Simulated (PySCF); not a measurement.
Gas-phase reaction: 3 WF₄NH + 2 NF₃ → 3 WF₆ + N₂ + 3 NH

Computed with PySCF and rigid-rotor harmonic-oscillator thermochemistry at 1 bar. † marks an energy on the PBE0/def2-TZVP geometry and frequencies; other levels use their own. MP2 and CCSD(T) freeze the core. Open shells (unrestricted): NH (multiplicity 3); the rest are closed-shell singlets. B3LYP is the form with VWN-RPA correlation. W: scalar-relativistic def2 core potential, no spin-orbit coupling. WF₄NH: computed as isolated molecules; such fragments, hydroxides, amides, oligomers or adducts are transient or little studied in the gas. MP2 isn't extrapolated to the basis-set limit. CCSD(T) isn't extrapolated to the basis-set limit. Warning, large T1 diagnostic: WF₆ (CCSD(T)/def2-SVP†).

```csv
level,"ΔH°(298 K), kJ"
B3LYP/def2-TZVP†,-490
CCSD(T)/def2-SVP†,…
M06-2X/def2-TZVP†,-416
MP2/def2-TZVPP†,…
PBE/def2-SVP,…
PBE0/def2-QZVP†,-443
r2SCAN/def2-TZVP†,-509
ωB97M-V/def2-TZVP†,…
```

Q: What belongs in the gaps?

A: 
- CCSD(T)/def2-SVP†, ΔH°(298 K), kJ: -547
- MP2/def2-TZVPP†, ΔH°(298 K), kJ: -412
- PBE/def2-SVP, ΔH°(298 K), kJ: -333
- ωB97M-V/def2-TZVP†, ΔH°(298 K), kJ: -466
